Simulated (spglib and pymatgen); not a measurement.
The cell below is in an arbitrary setting: basis, origin, orientation and order of atoms are not standard.

```cif
data_In3Pb3Y2
_chemical_formula_sum 'In3 Pb3 Y2'
_space_group_name_H-M_alt 'P 1'
_space_group_IT_number 1
_cell_length_a 4.80200
_cell_length_b 9.51312
_cell_length_c 11.69293
_cell_angle_alpha 35.553
_cell_angle_beta 65.753
_cell_angle_gamma 90.000
loop_
_space_group_symop_operation_xyz
  'x, y, z'
loop_
_atom_site_label
_atom_site_type_symbol
_atom_site_fract_x
_atom_site_fract_y
_atom_site_fract_z
_atom_site_occupancy
In1 In 0.54386 0.73534 0.22253 1
In2 In 0.54386 0.24048 0.22253 1
In3 In 0.04386 0.48791 0.22253 1
Pb1 Pb 0.04386 0.98791 0.22253 1
Pb2 Pb 0.04386 0.98791 0.72253 1
Pb3 Pb 0.04386 0.48791 0.72253 1
Y1 Y 0.54386 0.23860 0.72253 1
Y2 Y 0.54386 0.73722 0.72253 1
```

### Question
What is the symmetry of this crystal? Give space group, standard cell and sites.

### Answer
Orthorhombic, point group mmm, Pearson symbol oP8; the primitive cell holds 8 atoms. Sites, in one of the equivalent choices of origin:

Space group Pmmm (No. 47); a = 4.802 Å, b = 4.813 Å, c = 9.513 Å, α = β = γ = 90.00°

```csv
atom,site,symmetry,x,y,z
Y,2q,mm2,0.0000,0.0000,0.2493
In,2t,mm2,0.5000,0.5000,0.2526
In,1g,mmm,0.0000,0.5000,0.5000
Pb,1e,mmm,0.0000,0.5000,0.0000
Pb,1d,mmm,0.5000,0.0000,0.5000
Pb,1b,mmm,0.5000,0.0000,0.0000
```

Coordinates from mp-1216252 of the Materials Project (computed, not measured). (spglib and pymatgen; tolerance 0.01 Å.)
